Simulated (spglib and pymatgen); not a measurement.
Space group Pm-3m (No. 221); a = b = c = 4.1594 Å, α = β = γ = 90.00°

```tsv
atom	site	symmetry	x	y	z
Ce	1b	m-3m	0.5000	0.5000	0.5000
Ru	3d	4/mm.m	0.0000	0.0000	0.5000
C	1a	m-3m	0.0000	0.0000	0.0000
```

In a 2×2×2 supercell of the conventional cell, repeated periodically, the Ce atom at (0.5000, 0.5000, 0.5000) of the first cell is removed; no atom relaxes.

### Question
Give the symmetry of the changed crystal and its independent sites.

### Answer
Cubic, point group m-3m (order 48, from 48), Pearson symbol cP39. Geometry alone; nothing is said of energy. Sites in one of the equivalent settings:

Space group Pm-3m (No. 221); a = b = c = 8.319 Å, α = β = γ = 90.00°

```
atom  site  symmetry       x       y       z
----  ----  --------  ------  ------  ------
Ce      3d    4/mm.m  0.0000  0.0000  0.5000
Ce      3c    4/mm.m  0.0000  0.5000  0.5000
Ce      1b      m-3m  0.5000  0.5000  0.5000
Ru     12i      m.m2  0.0000  0.2500  0.2500
Ru     12j      m.m2  0.2500  0.2500  0.5000
C       8g       .3m  0.2500  0.2500  0.2500
```

The structure is the DFT-relaxed one (GGA, GGA+U or r2SCAN) of Materials Project entry mp-1206127. Analysis: spglib and pymatgen, 0.01 Å.
